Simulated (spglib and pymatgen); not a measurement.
```
CELL_PARAMETERS angstrom
      2.17435    -7.23255     0.00000
      2.17435     7.23255     0.00000
      0.00000     0.00000    16.04790
ATOMIC_POSITIONS crystal
  Sn 0.86676 0.13324 0.97930
  Sn 0.13324 0.86676 0.02070
  Sn 0.13324 0.86676 0.47930
  Sn 0.86676 0.13324 0.52070
  Sb 0.79587 0.20413 0.25000
  Sb 0.20413 0.79587 0.75000
  S  0.27125 0.72875 0.58539
  S  0.72875 0.27125 0.41461
  S  0.72875 0.27125 0.08539
  S  0.27125 0.72875 0.91461
  I  0.56732 0.43268 0.63242
  I  0.43268 0.56732 0.36758
  I  0.43268 0.56732 0.13242
  I  0.56732 0.43268 0.86758
  I  0.85018 0.14982 0.75000
  I  0.14982 0.85018 0.25000
```

Q: Compute the reciprocal basis b1, b2, b3 (a_i·b_j = 2π δ_ij).

A: rows in 1/Å:
```
 1.4448  -0.4344   0.0000
 1.4448   0.4344   0.0000
 0.0000   0.0000   0.3915
```

Zone volume 0.4914 Å⁻³.

Q: How many irreducible k-points remain of a Γ-centred 12×12×4 mesh, with time reversal?

A: 129 of 576.

The structure is the DFT-relaxed one (GGA, GGA+U or r2SCAN) of Materials Project entry mp-561134. Analysis: spglib and pymatgen, 0.01 Å.
